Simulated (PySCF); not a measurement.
Gas-phase reaction: C3H8 + 3 CO2 ⇌ 2 CH3OH + 4 CO

Energies from PySCF, thermal terms from the rigid-rotor harmonic-oscillator model, ideal gas at 1 bar. Table values come from the NASA 1993 polynomials. † marks an energy on the PBE0/def2-TZVP geometry and frequencies; other levels use their own. MP2 freezes the core. 6-31G* has spherical d functions here. All species are closed-shell singlets. MP2 isn't extrapolated to the basis-set limit.

HF/6-31G* gives ΔH°(298 K) = 355.9 kJ.

Q: What does MP2/def2-TZVPP† give, and where does the table lie?

A: MP2/def2-TZVPP†: 495.0 kJ. Table: 441.2 kJ.
